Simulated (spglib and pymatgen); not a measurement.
Total pair distribution g(r) of the ideal crystal, all pairs weighted alike, broadened by a Gaussian of σ = 0.08 Å:

```json
[
 {"r (Å)": "1.5", "g(r)": "0.00"},
 {"r (Å)": "1.6", "g(r)": "0.01"},
 {"r (Å)": "1.7", "g(r)": "0.22"},
 {"r (Å)": "1.8", "g(r)": "0.98"},
 {"r (Å)": "1.9", "g(r)": "0.92"},
 {"r (Å)": "2.0", "g(r)": "0.20"},
 {"r (Å)": "2.1", "g(r)": "0.36"},
 {"r (Å)": "2.2", "g(r)": "2.26"},
 {"r (Å)": "2.3", "g(r)": "4.28"},
 {"r (Å)": "2.4", "g(r)": "2.54"},
 {"r (Å)": "2.5", "g(r)": "0.73"},
 {"r (Å)": "2.6", "g(r)": "0.22"},
 {"r (Å)": "2.7", "g(r)": "0.63"},
 {"r (Å)": "2.8", "g(r)": "1.35"},
 {"r (Å)": "2.9", "g(r)": "0.91"},
 {"r (Å)": "3.0", "g(r)": "0.95"},
 {"r (Å)": "3.1", "g(r)": "1.50"},
 {"r (Å)": "3.2", "g(r)": "0.79"},
 {"r (Å)": "3.3", "g(r)": "0.11"},
 {"r (Å)": "3.4", "g(r)": "0.01"},
 {"r (Å)": "3.5", "g(r)": "0.17"},
 {"r (Å)": "3.6", "g(r)": "0.83"},
 {"r (Å)": "3.7", "g(r)": "1.30"},
 {"r (Å)": "3.8", "g(r)": "1.84"},
 {"r (Å)": "3.9", "g(r)": "2.11"},
 {"r (Å)": "4.0", "g(r)": "1.10"},
 {"r (Å)": "4.1", "g(r)": "0.41"},
 {"r (Å)": "4.2", "g(r)": "0.57"},
 {"r (Å)": "4.3", "g(r)": "1.12"},
 {"r (Å)": "4.4", "g(r)": "1.28"},
 {"r (Å)": "4.5", "g(r)": "0.72"},
 {"r (Å)": "4.6", "g(r)": "0.33"},
 {"r (Å)": "4.7", "g(r)": "0.30"},
 {"r (Å)": "4.8", "g(r)": "0.72"},
 {"r (Å)": "4.9", "g(r)": "1.92"},
 {"r (Å)": "5.0", "g(r)": "2.49"},
 {"r (Å)": "5.1", "g(r)": "1.48"},
 {"r (Å)": "5.2", "g(r)": "1.10"},
 {"r (Å)": "5.3", "g(r)": "1.03"},
 {"r (Å)": "5.4", "g(r)": "0.78"},
 {"r (Å)": "5.5", "g(r)": "0.67"},
 {"r (Å)": "5.6", "g(r)": "0.53"},
 {"r (Å)": "5.7", "g(r)": "0.84"},
 {"r (Å)": "5.8", "g(r)": "1.17"},
 {"r (Å)": "5.9", "g(r)": "1.20"},
 {"r (Å)": "6.0", "g(r)": "0.79"}
]
```

Problem. Pick the candidate that matches the pair distribution.
A. MnB4W3, Pmm2 (No. 25), a = 3.0698 Å, b = 3.1409 Å, c = 8.2745 Å, α = β = γ = 90.00°
B. Fe(BW)2, Immm (No. 71), a = 3.1521 Å, b = 4.5628 Å, c = 7.0992 Å, α = β = γ = 90.00°
C. Ta(MnB2)2, Immm (No. 71), a = 3.0238 Å, b = 3.1650 Å, c = 12.9369 Å, α = β = γ = 90.00°
D. Co(BW)2, Immm (No. 71), a = 3.1706 Å, b = 4.5440 Å, c = 7.0701 Å, α = β = γ = 90.00°

Solution. A, MnB4W3, Pmm2 (No. 25), a = 3.0698 Å, b = 3.1409 Å, c = 8.2745 Å, α = β = γ = 90.00°

Other candidates: Co(BW)2, DFT-relaxed, Materials Project mp-7573; Ta(MnB2)2, DFT-relaxed, Materials Project mp-1077930; Fe(BW)2, DFT-relaxed, Materials Project mp-1068296.

Coordinates from mp-1221699 of the Materials Project (computed, not measured). (spglib and pymatgen; tolerance 0.01 Å.)
